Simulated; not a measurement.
Related cells compared by their band gap.

Cell A: HfO2 (Pca2₁), 96 atoms in the cell, the relaxed perfect crystal repeated, atoms not moved again, k-point mesh 2×2×2 on the run's own vectors.

Cell B: a supercell of 96 sites of HfO2 (Pca2₁) with one empty O site amid 4 Hf; spin state with PBE: run without spin, k-point mesh 2×2×2.
```
CELL_PARAMETERS angstrom
     10.58863     0.00000     0.00000
      0.00000    10.13941     0.00000
      0.00000     0.00000    10.20346
ATOMIC_POSITIONS crystal
  Hf 0.01634 0.13289 0.11967
  Hf 0.48383 0.36734 0.37000
  Hf 0.23404 0.13266 0.37032
  Hf 0.26648 0.36605 0.11906
  O  0.18251 0.03312 0.19193
  O  0.31879 0.46949 0.44496
  O  0.06823 0.03249 0.44211
  O  0.43216 0.46625 0.19152
  O  0.36438 0.23160 0.24535
  O  0.13569 0.26858 0.49461
  O  0.38482 0.23130 0.49478
  O  0.11464 0.26780 0.24509
  Hf 0.01684 0.13319 0.62022
  Hf 0.48362 0.36720 0.86992
  Hf 0.23392 0.13217 0.86945
  Hf 0.26664 0.36692 0.62098
  O  0.18387 0.03526 0.69010
  O  0.31706 0.46599 0.94098
  O  0.06722 0.03386 0.94111
  O  0.43293 0.46627 0.69155
  O  0.36500 0.23182 0.74521
  O  0.13539 0.26823 0.99466
  O  0.38554 0.23094 0.99496
  O  0.11466 0.26881 0.74496
  Hf 0.01587 0.63332 0.11949
  Hf 0.48540 0.86574 0.37432
  Hf 0.23183 0.63100 0.36872
  Hf 0.26752 0.86657 0.12203
  O  0.18266 0.53339 0.18998
  O  0.31834 0.96312 0.44036
  O  0.06583 0.53281 0.44173
  O  0.43233 0.96560 0.19050
  O  0.36593 0.73128 0.25202
  O  0.14045 0.76538 0.49550
  O  0.11429 0.76834 0.24495
  Hf 0.01688 0.63307 0.62029
  Hf 0.48407 0.86756 0.87022
  Hf 0.23302 0.63320 0.86967
  Hf 0.26859 0.86681 0.61804
  O  0.18166 0.53284 0.69274
  O  0.31687 0.96500 0.94139
  O  0.06737 0.53427 0.94106
  O  0.43285 0.96774 0.69352
  O  0.36508 0.72870 0.73823
  O  0.13552 0.76874 0.99540
  O  0.38510 0.73065 0.99517
  O  0.11485 0.76863 0.74523
  Hf 0.51613 0.13227 0.12054
  Hf 0.98305 0.36618 0.36965
  Hf 0.73321 0.13371 0.37035
  Hf 0.76612 0.36661 0.11962
  O  0.68287 0.03407 0.19185
  O  0.81593 0.46619 0.44105
  O  0.56741 0.03547 0.44259
  O  0.93275 0.46589 0.19106
  O  0.86433 0.23121 0.24468
  O  0.63469 0.27087 0.49491
  O  0.88515 0.23127 0.49495
  O  0.61429 0.26872 0.24512
  Hf 0.51665 0.13395 0.62055
  Hf 0.98377 0.36685 0.86980
  Hf 0.73431 0.13333 0.87012
  Hf 0.76611 0.36770 0.62038
  O  0.68313 0.03442 0.69143
  O  0.81703 0.46618 0.94093
  O  0.56754 0.03316 0.94172
  O  0.93228 0.46666 0.69158
  O  0.86494 0.23165 0.74502
  O  0.63554 0.26804 0.99494
  O  0.88557 0.23157 0.99487
  O  0.61517 0.26919 0.74512
  Hf 0.51688 0.63305 0.12091
  Hf 0.98351 0.86722 0.36914
  Hf 0.73320 0.63342 0.36979
  Hf 0.76564 0.86674 0.12008
  O  0.68263 0.53354 0.19175
  O  0.81711 0.96626 0.44124
  O  0.56373 0.53775 0.43908
  O  0.93261 0.96602 0.19191
  O  0.86443 0.73116 0.24483
  O  0.63383 0.76965 0.49471
  O  0.88629 0.73218 0.49489
  O  0.61535 0.76867 0.24454
  Hf 0.51371 0.63574 0.61886
  Hf 0.98398 0.86643 0.87014
  Hf 0.73315 0.63306 0.86907
  Hf 0.76667 0.86728 0.62017
  O  0.68232 0.53561 0.68948
  O  0.81737 0.96635 0.94183
  O  0.56751 0.53361 0.94216
  O  0.93288 0.96629 0.69159
  O  0.86468 0.73164 0.74475
  O  0.63522 0.76846 0.99460
  O  0.88509 0.73130 0.99476
  O  0.61433 0.76940 0.74464
```

Computed with an electronic-structure code (plane waves, PAW), its PAW set soft_1, cutoff 420 eV, 500 eV for r2SCAN. The structures are at rest with PBE, within the held lattices; other levels are single points on them. Neutral cells; Fermi-Dirac smearing of at most 0.05 eV in the solids, energies taken to zero width. The lattices are those relaxed with PBE, so at other levels the solids can be strained, which adds to the spread. Larger cells are relaxed from a start prepared with the learned potential CHGNet till forces fall under 0.03 eV/Å, which some starts already meet. Cells are local rest points, mostly with their start's symmetry. The runs are scalar-relativistic, without spin-orbit coupling. Values are for these cell sizes. A dispersion term ran beside these levels; it doesn't touch the electrons. Gaps are highest filled to lowest empty Kohn-Sham level on the run's k-point mesh, states of defects and surfaces included; edges off the mesh make the true gap smaller, and under 0.08 eV counts as none; a gap is called direct where the least direct separation is within 0.02 eV of it.

What does r2SCAN give for the band gap of each cell (eV)?


```json
[
 {"cell": "A", "r2SCAN": "4.92"},
 {"cell": "B", "r2SCAN": "2.01"}
]
```

With r2SCAN the value of A exceeds that of B by 2.91 eV.

Does the picture change with the functional?


```csv
cell,PBE
A,4.41
B,1.72
```

With PBE the value of A exceeds that of B by 2.69 eV.

The program is an electronic-structure code.
